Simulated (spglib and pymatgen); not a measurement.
Space group Cmcm (No. 63); a = 4.2420 Å, b = 16.6696 Å, c = 4.2216 Å, α = 90.00°, β = 90.00°, γ = 90.00°

| atom | site | symmetry | x | y | z |
|---|---|---|---|---|---|
| Ce | 4c | m2m | 0.0000 | 0.1081 | 0.7500 |
| Ni | 4c | m2m | 0.0000 | 0.6822 | 0.2500 |
| Ge | 4c | m2m | 0.0000 | 0.5425 | 0.2500 |
| Ge | 4c | m2m | 0.0000 | 0.2506 | 0.2500 |

Expand the sites to the full conventional cell.

16 atoms, in fractional coordinates:

```csv
atom,x,y,z
Ce,0.0000,0.1081,0.7500
Ce,0.0000,0.8919,0.2500
Ce,0.5000,0.3919,0.2500
Ce,0.5000,0.6081,0.7500
Ni,0.0000,0.3178,0.7500
Ni,0.0000,0.6822,0.2500
Ni,0.5000,0.1822,0.2500
Ni,0.5000,0.8178,0.7500
Ge,0.0000,0.4575,0.7500
Ge,0.0000,0.5425,0.2500
Ge,0.5000,0.0425,0.2500
Ge,0.5000,0.9575,0.7500
Ge,0.0000,0.2506,0.2500
Ge,0.0000,0.7494,0.7500
Ge,0.5000,0.2494,0.7500
Ge,0.5000,0.7506,0.2500
```

Coordinates from mp-3541 of the Materials Project (computed, not measured). (spglib and pymatgen; tolerance 0.01 Å.)
